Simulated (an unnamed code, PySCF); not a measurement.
Two conformers of C3H8S (SMILES CCCS), B3LYP-D3(BJ)/def2-TZVP minima.
Conformer 1 (charge 0, multiplicity 1):
```xyz
12

C      1.57767    -0.00809     0.19235
C      0.16399    -0.53267    -0.05148
C     -0.84145     0.59595    -0.23959
S     -2.54410     0.04122    -0.60509
H      1.92595     0.59263    -0.65110
H      2.28288    -0.82940     0.32941
H      1.61931     0.61918     1.08586
H     -0.15029    -1.15488     0.79140
H      0.14528    -1.17679    -0.93340
H     -0.56929     1.21080    -1.09998
H     -0.85990     1.25367     0.63046
H     -2.75005    -0.61162     0.55115
```
Conformer 2 (charge 0, multiplicity 1):
```xyz
12

C     -1.2556     0.8464     0.3615
C     -0.6113    -0.5346     0.2726
C      0.9078    -0.5056     0.1357
S      1.6736     0.2085     1.6464
H     -0.9220     1.3885     1.2473
H     -2.3426     0.7651     0.4088
H     -1.0013     1.4524    -0.5113
H     -1.0082    -1.0663    -0.5972
H     -0.8809    -1.1301     1.1493
H      1.2915    -1.5160     0.0020
H      1.1987     0.0965    -0.7260
H      2.9503    -0.0048     1.2904
```

No zero-point or thermal terms.

Rows in 3-21G, 6-31G* carry no dispersion term and start afresh at each structure (6-31G* with six Cartesian d functions).

Codes used: unnamed code (Gaussian orbitals); PySCF for 3-21G rows, 6-31G* rows, M06-2X, the dispersion terms. Each number belongs to the level named beside it.

```
level                    electronic energy of conformer 2 less that of conformer 1 (kcal/mol)
-----------------------  --------------------------------------------------------------------
HF/3-21G                                                                                 0.91
revPBE-D4/def2-TZVPP                                                                     0.74
r2SCAN-D4/def2-TZVPP                                                                     1.00
B3LYP/def2-TZVPP                                                                         1.25
B3LYP-D3(BJ)/def2-TZVPP                                                                  0.90
BHLYP/def2-TZVPP                                                                         1.18
M06-2X/6-31G*                                                                            0.88
M06-2X/def2-TZVPP                                                                         ___
CAM-B3LYP-D4/def2-TZVPP                                                                   ___
```

Task: Complete the blanks.

Result: 
- M06-2X/def2-TZVPP, electronic energy of conformer 2 less that of conformer 1 (kcal/mol): 0.81
- CAM-B3LYP-D4/def2-TZVPP, electronic energy of conformer 2 less that of conformer 1 (kcal/mol): 0.96

The unnamed code is a first-principles code.
